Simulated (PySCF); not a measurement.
B(H)(Br)(Et) (C2H6BBr), SMILES C(C)BBr. Atoms are numbered in the order given.

```xyz
10

B     -0.4315    -0.6158    -0.2060
H     -1.0121    -1.5905     0.2065
Br     0.2591     0.5560     1.1383
C     -0.2981    -0.2690    -1.7173
C     -0.3867    -1.4457    -2.6847
H      0.5894     0.3573    -1.9068
H     -1.1557     0.4196    -1.8844
H     -1.2979    -2.0396    -2.5144
H      0.4708    -2.1260    -2.5662
H     -0.3974    -1.1128    -3.7336
```
Charge 0, spin multiplicity 1.

Coordinates come from a PBE0-D3(BJ)/def2-SVP optimisation. Other conformers were not sampled.

Two levels are set side by side: PBE/pcSseg-1 (PySCF) and KT2/pcSseg-1 (PySCF). GIAO shifts against BF3 (¹¹B), TMS (¹H), TMS (¹³C) at the same level; non-relativistic, no solvent, atoms listed together averaged. Without spin–orbit terms, shifts of atoms bonded to Cl or Br come out too high at both levels. Differences are taken from unrounded values.

```json
[
 {"quantity": "δ(¹¹B) of B1 (ppm)", "KT2": "69.6"},
 {"quantity": "δ(¹H) of H2 (ppm)", "KT2": "7.81"},
 {"quantity": "δ(¹³C) of C4 (ppm)", "KT2": "34.7"},
 {"quantity": "δ(¹³C) of C5 (ppm)", "KT2": "13.6"}
]
```

**Question.** What does PBE give, and how far is it from KT2? (Estimate from the structure and the level; the computed values follow.)

**Answer.** 
| quantity | PBE | PBE minus KT2 |
|---|---|---|
| δ(¹¹B) of B1 (ppm) | 75.2 | 5.6 |
| δ(¹H) of H2 (ppm) | 7.99 | 0.18 |
| δ(¹³C) of C4 (ppm) | 35.8 | 1.1 |
| δ(¹³C) of C5 (ppm) | 13.8 | 0.1 |

Rough cost on one machine, each run with all the roots and properties that it gave: KT2 against PBE within a factor of 2.
